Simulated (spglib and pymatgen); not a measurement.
```cif
data_Cl20Co4Cs12
_chemical_formula_sum 'Cs12 Co4 Cl20'
_space_group_name_H-M_alt 'I4/mcm'
_space_group_IT_number 140
_space_group_name_Hall '-I 4 2c'
_cell_length_a 9.29826
_cell_length_b 9.29826
_cell_length_c 14.44768
_cell_angle_alpha 90.000
_cell_angle_beta 90.000
_cell_angle_gamma 90.000
loop_
_atom_site_label
_atom_site_type_symbol
_atom_site_symmetry_multiplicity
_atom_site_Wyckoff_symbol
_atom_site_fract_x
_atom_site_fract_y
_atom_site_fract_z
_atom_site_occupancy
Cs1 Cs 4 a 0.00000 0.00000 0.25000 1
Cs2 Cs 8 h 0.33468 0.16532 0.00000 1
Co1 Co 4 b 0.00000 0.50000 0.25000 1
Cl1 Cl 4 c 0.00000 0.00000 0.00000 1
Cl2 Cl 16 l 0.13775 0.36225 0.15736 1
```

Question: With the formal charges Cs +1, Co +2, Cl -1, give the electrostatic site potentials and the Ewald energy per formula unit.

Answer: Ewald energy -49.74 eV per Cs3CoCl5 (-4799 kJ/mol). Potentials: Cs (4a) -7.17 V, Cs (8h) -7.37 V, Co (4b) -17.11 V, Cl (4c) 6.26 V, Cl (16l) 9.27 V (zero of potential: the cell average). This is the point-charge term alone, without repulsion, polarisation or covalency.

Structure: Materials Project mp-1105622, relaxed with DFT. Analysis: spglib and pymatgen, 0.01 Å.
